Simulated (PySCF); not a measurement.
BeF, SMILES [Be+][F], charge +1.

Geometry optimised at PBE0-D3(BJ)/def2-TZVPD. The multiplicity is an assumed one; other spin states were not compared.

These are TDA-PBE/def2-TZVPD (PySCF) values and carry that method's errors.

Vertical excitations; the highest root listed may be one member of a degenerate set. The molecule is in vacuum. State labels are in the subgroup C2v.

Computed lowest excited states:
| state | symmetry | energy (eV) | λ (nm) | f | main pairs |
|---|---|---|---|---|---|
| S1 | B2 | 5.37 | 231 | 0.021 | HOMO→LUMO (degenerate set) |
| S2 | B1 | 5.37 | 231 | 0.021 | HOMO−1→LUMO (degenerate set) |
| S3 | A1 | 6.70 | 185 | 0.007 | HOMO−2→LUMO 99 % |
| S4 | A1 | 9.47 | 131 | 0.000 | HOMO→LUMO+2, HOMO−1→LUMO+1 (degenerate set) |
| S5 | A2 | 9.47 | 131 | 0.000 | HOMO−1→LUMO+2, HOMO→LUMO+1 (degenerate set) |
| S6 | A2 | 9.52 | 130 | 0.000 | HOMO→LUMO+1 50 %, HOMO−1→LUMO+2 50 % |
| S7 | B1 | 10.90 | 114 | 0.036 | HOMO−2→LUMO+1 (degenerate set) |
| S8 | B2 | 10.90 | 114 | 0.036 | HOMO−2→LUMO+2 (degenerate set) |
| S9 | A1 | 11.97 | 104 | 0.297 | HOMO−1→LUMO+1 42 %, HOMO→LUMO+2 42 % |
| S10 | B2 | 13.09 | 95 | 0.096 | HOMO→LUMO+3 100 % |
| T1 | B1 | 5.16 | 240 | 0 | HOMO−1→LUMO (degenerate set) |
| T2 | B2 | 5.16 | 240 | 0 | HOMO→LUMO (degenerate set) |
| T3 | A1 | 6.41 | 193 | 0 | HOMO−2→LUMO 99 % |
| T4 | A1 | 8.66 | 143 | 0 | HOMO→LUMO+2 49 %, HOMO−1→LUMO+1 49 % |
Triplets are in the Tamm–Dancoff approximation.
